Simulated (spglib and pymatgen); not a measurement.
LuCd₂: trigonal, a = 4.9198 Å, b = 4.9198 Å, c = 3.4307 Å, α = 90.00°, β = 90.00°, γ = 120.00°.

### Question
Give the spacings of the planes (3 -1 2) and (-1 -2 3) and the angle between them.

### Answer
d(3 -1 2) = 1.174 Å, d(-1 -2 3) = 0.932 Å, angle between normals 69.7°; both lie in the zone [1 -11 -7].

### Question
Give the spacings of the planes (3 3 -2) and (133) and the angle between them.

### Answer
d(3 3 -2) = 0.740 Å, d(133) = 0.822 Å, angle between normals 73.0°; both lie in the zone [15 -11 6].

### Question
Give the spacings of the planes (233) and (223) and the angle between them.

### Answer
d(233) = 0.743 Å, d(223) = 0.837 Å, angle between normals 8.1°; both lie in the zone [3 0 -2].

Structure: Materials Project mp-1062310, relaxed with DFT. Analysis: spglib and pymatgen, 0.01 Å.
